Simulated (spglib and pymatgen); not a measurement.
Space group Pnma (No. 62); a = 6.7974 Å, b = 4.2609 Å, c = 7.2104 Å, α = 90.00°, β = 90.00°, γ = 90.00°

| atom | site | symmetry | x | y | z |
|---|---|---|---|---|---|
| Ho | 4c | .m. | 0.0193 | 0.2500 | 0.8036 |
| Ga | 4c | .m. | 0.1766 | 0.2500 | 0.4212 |
| Ni | 4c | .m. | 0.2907 | 0.2500 | 0.0937 |

The cell is strained by +3 % along [111]; perpendicular directions and fractional coordinates are kept.

Task: What space group results, and how do the sites split?

Result: Triclinic, point group -1 (order 2, from 8), Pearson symbol aP12. (No energy is implied.) Sites in one of the equivalent settings:

Space group P-1 (No. 2); a = 4.281 Å, b = 6.879 Å, c = 7.308 Å, α = 88.57°, β = 89.10°, γ = 89.15°

| atom | site | symmetry | x | y | z |
|---|---|---|---|---|---|
| Ho | 2i | 1 | 0.2500 | 0.5193 | 0.6964 |
| Ho | 2i | 1 | 0.2500 | 0.0193 | 0.8036 |
| Ga | 2i | 1 | 0.2500 | 0.6766 | 0.0788 |
| Ga | 2i | 1 | 0.2500 | 0.1766 | 0.4212 |
| Ni | 2i | 1 | 0.2500 | 0.2907 | 0.0937 |
| Ni | 2i | 1 | 0.2500 | 0.7907 | 0.4063 |

The structure is the DFT-relaxed one (GGA, GGA+U or r2SCAN) of Materials Project entry mp-11442. By spglib and pymatgen, symprec 0.01 Å.
